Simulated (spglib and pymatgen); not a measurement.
**BaTbMn$_{2}$O$_{6}$ in Cmmm**

Space group Cmmm (No. 65); a = 7.8060 Å, b = 7.9497 Å, c = 7.8075 Å, α = 90.00°, β = 90.00°, γ = 90.00°

| atom | site | symmetry | x | y | z |
|---|---|---|---|---|---|
| Ba | 4i | m2m | 0.0000 | 0.2457 | 0.0000 |
| Tb | 4j | m2m | 0.5000 | 0.2653 | 0.5000 |
| Mn | 8o | .m. | 0.2514 | 0.0000 | 0.2583 |
| O | 8m | ..2 | 0.2500 | 0.2500 | 0.2868 |
| O | 4g | 2mm | 0.2717 | 0.0000 | 0.0000 |
| O | 4h | 2mm | 0.3100 | 0.5000 | 0.5000 |
| O | 4l | mm2 | 0.0000 | 0.5000 | 0.3131 |
| O | 4k | mm2 | 0.0000 | 0.0000 | 0.2386 |

Task: Expand the sites to the full conventional cell.

Result: 40 atoms, in fractional coordinates:

| atom | x | y | z |
|---|---|---|---|
| Ba | 0.0000 | 0.2457 | 0.0000 |
| Ba | 0.0000 | 0.7543 | 0.0000 |
| Ba | 0.5000 | 0.2543 | 0.0000 |
| Ba | 0.5000 | 0.7457 | 0.0000 |
| Tb | 0.0000 | 0.2347 | 0.5000 |
| Tb | 0.0000 | 0.7653 | 0.5000 |
| Tb | 0.5000 | 0.2653 | 0.5000 |
| Tb | 0.5000 | 0.7347 | 0.5000 |
| Mn | 0.2486 | 0.5000 | 0.2583 |
| Mn | 0.2486 | 0.5000 | 0.7417 |
| Mn | 0.2514 | 0.0000 | 0.2583 |
| Mn | 0.2514 | 0.0000 | 0.7417 |
| Mn | 0.7486 | 0.0000 | 0.2583 |
| Mn | 0.7486 | 0.0000 | 0.7417 |
| Mn | 0.7514 | 0.5000 | 0.2583 |
| Mn | 0.7514 | 0.5000 | 0.7417 |
| O | 0.2500 | 0.2500 | 0.2868 |
| O | 0.2500 | 0.2500 | 0.7132 |
| O | 0.2500 | 0.7500 | 0.2868 |
| O | 0.2500 | 0.7500 | 0.7132 |
| O | 0.7500 | 0.2500 | 0.2868 |
| O | 0.7500 | 0.2500 | 0.7132 |
| O | 0.7500 | 0.7500 | 0.2868 |
| O | 0.7500 | 0.7500 | 0.7132 |
| O | 0.2283 | 0.5000 | 0.0000 |
| O | 0.2717 | 0.0000 | 0.0000 |
| O | 0.7283 | 0.0000 | 0.0000 |
| O | 0.7717 | 0.5000 | 0.0000 |
| O | 0.1900 | 0.0000 | 0.5000 |
| O | 0.3100 | 0.5000 | 0.5000 |
| O | 0.6900 | 0.5000 | 0.5000 |
| O | 0.8100 | 0.0000 | 0.5000 |
| O | 0.0000 | 0.5000 | 0.3131 |
| O | 0.0000 | 0.5000 | 0.6869 |
| O | 0.5000 | 0.0000 | 0.3131 |
| O | 0.5000 | 0.0000 | 0.6869 |
| O | 0.0000 | 0.0000 | 0.2386 |
| O | 0.0000 | 0.0000 | 0.7614 |
| O | 0.5000 | 0.5000 | 0.2386 |
| O | 0.5000 | 0.5000 | 0.7614 |

Coordinates from mp-558858 of the Materials Project (computed, not measured). Analysis: spglib and pymatgen, 0.01 Å.
